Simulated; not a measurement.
# Several settings converged on BeSe (F-43m, 2 atoms in the cell)

```
CELL_PARAMETERS angstrom
      0.00000     2.55715     2.55715
      2.55715     0.00000     2.55715
      2.55715     2.55715     0.00000
ATOMIC_POSITIONS crystal
  Be 0.00000 0.00000 0.00000
  Se 0.25000 0.25000 0.25000
```

Base method: PBE (plane waves, PAW).

Base settings: basis.ecutwfc = 30.9 Ry; kpoints.mp_grid.grid = 8 8 8; hamiltonian.xc = pbe; hamiltonian.pseudopotentials = {kind: paw} (the program's default PAW files); scf.occupations.method = fermi_dirac; scf.occupations.width = 0.0015 Ry.

The count of work is k-points × plane waves × bands × iterations; it is no time. 

**The cutoff for other potential files**

Level: DFT, PBE, plane waves, harder PAW files (source: dft).

In this ladder: hamiltonian.pseudopotentials = {kind: paw, source: dft}.

The second cell is the first with its lattice scaled by 0.98.

The mesh stays at the base's, so the ladder's end is converged at best in this setting alone.

The first pressure column holds the program's estimate of the finite-basis (Pulay) stress, which hides part of the cutoff error; the other is without it.

Only quantities that move along the ladder and can be compared are tabulated.

```csv
basis.ecutwfc,free energy less the last step's (meV/atom),energy of the compressed cell less the first (meV/atom),pressure (GPa),pressure without the Pulay estimate (GPa),count of work / last
31.6 Ry,358.65,37.36,3.09,-15.65,0.10
39 Ry,58.17,36.03,3.00,-0.49,0.15
49.2 Ry,4.54,35.50,2.98,2.62,0.21
59.9 Ry,0.59,35.50,2.99,2.96,0.28
70.6 Ry,0.30,35.49,2.98,2.98,0.35
84.5 Ry,0.09,35.47,2.98,2.98,0.45
105.8 Ry,0.04,35.47,2.98,2.98,0.64
141.1 Ry,0.00,35.47,2.98,2.98,1.0
```

Coarsest basis.ecutwfc that holds the pressure within 0.05 GPa of the last step, with all finer ones: 39 Ry, at 0.15 of the last step's count of work; the step before is off by 0.11 GPa.

Coarsest basis.ecutwfc that holds the energy of the compressed cell less the first within 0.2 meV/atom of the last step, with all finer ones: 49.2 Ry, at 0.21 of the last step's count of work; the step before is off by 0.56 meV/atom.

Coarsest basis.ecutwfc that holds the free energy within 0.5 meV/atom of the last step, with all finer ones: 70.6 Ry, at 0.35 of the last step's count of work; the step before is off by 0.59 meV/atom.

The energy difference between the two cells stays within 1 meV/atom of the last step's from 39 Ry on, the total only from 59.9 Ry on: much of the error is common to both cells and cancels.

At the lowest cutoff the pressure without the Pulay estimate lies 18.6 GPa under the last step's, the usual sign of Pulay stress in an incomplete plane-wave basis.

**The cutoff for other potential files**

Level: DFT, PBE, plane waves, norm-conserving files (source: dft).

In this ladder: hamiltonian.pseudopotentials = {kind: nc, source: dft}.

The second cell is the first with its lattice scaled by 0.98.

The mesh stays at the base's, so the ladder's end is converged at best in this setting alone.

The first pressure column holds the program's estimate of the finite-basis (Pulay) stress, which hides part of the cutoff error; the other is without it.

Only quantities that move along the ladder and can be compared are tabulated.

| basis.ecutwfc | free energy less the last step's (meV/atom) | energy of the compressed cell less the first (meV/atom) | pressure (GPa) | pressure without the Pulay estimate (GPa) | count of work / last |
|---|---|---|---|---|---|
| 59.5 Ry | 3216.60 | 22.38 | 2.66 | -153.13 | 0.11 |
| 72.8 Ry | 652.06 | 33.63 | 2.88 | -32.50 | 0.15 |
| 92.6 Ry | 52.22 | 35.35 | 2.98 | -1.45 | 0.21 |
| 112.5 Ry | 2.14 | 35.59 | 3.00 | 2.74 | 0.28 |
| 132.3 Ry | 0.37 | 35.57 | 2.99 | 2.99 | 0.36 |
| 158.8 Ry | 0.25 | 35.57 | 2.99 | 2.99 | 0.47 |
| 198.4 Ry | 0.04 | 35.56 | 2.99 | 2.99 | 0.66 |
| 264.6 Ry | 0.00 | 35.55 | 2.99 | 2.99 | 1.0 |

Coarsest basis.ecutwfc that holds the pressure without the Pulay estimate within 1 GPa of the last step, with all finer ones: 112.5 Ry, at 0.28 of the last step's count of work; the step before is off by 4.4 GPa.

Coarsest basis.ecutwfc that holds the pressure within 0.1 GPa of the last step, with all finer ones: 92.6 Ry, at 0.21 of the last step's count of work; the step before is off by 0.11 GPa.

Coarsest basis.ecutwfc that holds the free energy within 0.5 meV/atom of the last step, with all finer ones: 132.3 Ry, at 0.36 of the last step's count of work; the step before is off by 2.1 meV/atom.

The energy difference between the two cells stays within 1 meV/atom of the last step's from 92.6 Ry on, the total only from 132.3 Ry on: much of the error is common to both cells and cancels.

At the lowest cutoff the pressure without the Pulay estimate lies 156 GPa under the last step's, the usual sign of Pulay stress in an incomplete plane-wave basis.

**The density cutoff**

The second cell is the first with its lattice scaled by 0.98.

The mesh stays at the base's, so the ladder's end is converged at best in this setting alone.

Only quantities that move along the ladder and can be compared are tabulated.

```tsv
basis.ecutrho_ratio	free energy less the last step's (meV/atom)	energy of the compressed cell less the first (meV/atom)	pressure (GPa)
2	-2.27	36.21	3.16
3	-0.02	35.54	2.99
4	-0.01	35.55	2.99
5	0.00	35.55	2.99
6	0.00	35.55	2.99
8	0.00	35.55	2.99
10	0.00	35.55	2.99
12	0.00	35.55	2.99
16	0.00	35.55	2.99
```

Coarsest basis.ecutrho_ratio that holds the energy of the compressed cell less the first within 0.5 meV/atom of the last step, with all finer ones: 3; the step before is off by 0.67 meV/atom.

Coarsest basis.ecutrho_ratio that holds the pressure within 0.1 GPa of the last step, with all finer ones: 3; the step before is off by 0.17 GPa.

Coarsest basis.ecutrho_ratio that holds the free energy within 2 meV/atom of the last step, with all finer ones: 3; the step before is off by 2.3 meV/atom.

The energy difference between the two cells stays within 1 meV/atom of the last step's from 2 on, the total only from 3 on: much of the error is common to both cells and cancels.

On the base run: the starting cell has typed, rounded lattice constants, without a prior relaxation at this level. Its lattice was rescaled by up to half a per cent.

Keys are those of the program.
